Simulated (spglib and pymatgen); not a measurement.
TmZnSn: a form to analyse

The cell below is in an arbitrary setting: basis, origin, orientation and order of atoms are not standard.

```yaml
crystal:
  lattice:
    - [6.65564, -2.39180, -14.83384]
    - [0.31131, -4.15865, 1.46917]
    - [3.06429, -4.96805, -14.71190]
  atoms:
    - { symbol: Sn, position: [0.99113, 0.43533, 0.42714] }
    - { symbol: Sn, position: [0.32447, 0.10200, 0.86807] }
    - { symbol: Sn, position: [0.99113, 0.43533, 0.70140] }
    - { symbol: Sn, position: [0.32447, 0.10200, 0.59381] }
    - { symbol: Tm, position: [0.65780, 0.76866, 0.39760] }
    - { symbol: Tm, position: [0.65780, 0.76866, 0.14760] }
    - { symbol: Tm, position: [0.65780, 0.76866, 0.89760] }
    - { symbol: Tm, position: [0.65780, 0.76866, 0.64760] }
    - { symbol: Zn, position: [0.32447, 0.10200, 0.31782] }
    - { symbol: Zn, position: [0.99113, 0.43533, 0.97739] }
    - { symbol: Zn, position: [0.99113, 0.43533, 0.15115] }
    - { symbol: Zn, position: [0.32447, 0.10200, 0.14406] }
```

### Question
What is the symmetry of this crystal? Give space group, standard cell and sites.

### Answer
Hexagonal, point group 6/mmm, Pearson symbol hP12; the primitive cell holds 12 atoms. Sites, in one of the equivalent choices of origin:

Space group P6₃/mmc (No. 194); a = b = 4.422 Å, c = 15.828 Å, α = β = 90.00°, γ = 120.00°

```tsv
atom	site	symmetry	x	y	z
Tm	2b	-6m2	0.0000	0.0000	0.2500
Tm	2a	-3m.	0.0000	0.0000	0.0000
Zn	4f	3m.	0.3333	0.6667	0.1631
Sn	4f	3m.	0.6667	0.3333	0.1129
```

Coordinates from mp-1207958 of the Materials Project (computed, not measured). By spglib and pymatgen, symprec 0.01 Å.
